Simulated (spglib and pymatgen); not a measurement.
Data:

```
CELL_PARAMETERS angstrom
      5.73150     0.00000     0.00000
      0.00000     3.34278     0.00000
      0.00000     0.00000     6.36869
ATOMIC_POSITIONS crystal
  As 0.69622 0.25000 0.06990
  As 0.30378 0.75000 0.93010
  As 0.80378 0.75000 0.56990
  As 0.19622 0.25000 0.43010
  Ru 0.49457 0.25000 0.70446
  Ru 0.50543 0.75000 0.29554
  Ru 0.00543 0.75000 0.20446
  Ru 0.99457 0.25000 0.79554
```

Question: Determine the space group and list the independent atoms.

Answer: Orthorhombic, point group mmm, Pearson symbol oP8; the primitive cell holds 8 atoms. Sites, in one of the equivalent choices of origin:

Space group Pnma (No. 62); a = 5.7315 Å, b = 3.3428 Å, c = 6.3687 Å, α = β = γ = 90.00°

| atom | site | symmetry | x | y | z |
|---|---|---|---|---|---|
| As | 4c | .m. | 0.1962 | 0.2500 | 0.4301 |
| Ru | 4c | .m. | 0.0054 | 0.7500 | 0.2045 |

Structure: Materials Project mp-15650, relaxed with DFT. Worked out with spglib and pymatgen to 0.01 Å.
